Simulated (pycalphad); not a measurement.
Effect of Al content in Ta-Al

All values are pycalphad results on the COST 507 light-alloy database (1999) (1 atm), not direct measurements. No gas phase is included, though pure Al would boil below 2628 °C. The data set is of 1999 and partly superseded. Phase fractions are per mole of atoms. Diffusion is slow at the low end, where real alloys seldom reach equilibrium.

One of these alloys has its liquidus at 1627 °C, its solidus at 661 °C, and holds AL3M_D022 0.92, FCC_A1 0.08 at 377 °C. Which?
A. Ta-3.428Al (wt.%)
B. Ta-16.88Al (wt.%)
C. Ta-8.521Al (wt.%)
D. Ta-33.17Al (wt.%)

D, Ta-33.17Al (wt.%). The others: Ta-3.428Al (wt.%), liquidus 2628, solidus 1997; Ta-8.521Al (wt.%), liquidus 1957, solidus 1627; Ta-16.88Al (wt.%), liquidus 1558, solidus 1547

Database names, with the compositions (at.%) that they take in these runs: AL3M_D022: Al 75 Ta 25. FCC_A1 is fcc.
